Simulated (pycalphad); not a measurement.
CALPHAD calculation (pycalphad, COST 507 light-alloy database (1999)), 1 atm. No gas phase is included, though pure Mg would boil below 1650 K. These are 1990s assessments: newer ones move some temperatures and phases. Not assessed as a whole: an extrapolation from subsystems, which can miss ternary compounds. Kinetics are ignored, which matters at the lower temperatures.

**Question.** How does the equilibrium phase assembly of Al-11.27Fe-7.88Mg-2.056Cu (wt.%) change on cooling from 1650 K to 370 K?

**Answer.** 
```
T (K)                      phases above                     phases below
------  -------------------------------  -------------------------------
1271.2                           LIQUID                 AL13FE4 + LIQUID
867.0                  AL13FE4 + LIQUID        AL13FE4 + FCC_A1 + LIQUID
750.0         AL13FE4 + FCC_A1 + LIQUID  AL13FE4 + FCC_A1 + SPHASE + TAU
718.4   AL13FE4 + FCC_A1 + SPHASE + TAU           AL13FE4 + FCC_A1 + TAU
```
Changes were sought between steps of 40 K, so a narrower field can be missed.

Database names, with the compositions (at.%) that they take in these runs: AL13FE4: Al 76 Fe 24; TAU: Al 52-56 Mg 39 Cu 4-8; SPHASE: Al 50 Mg 25 Cu 25. FCC_A1 is fcc.
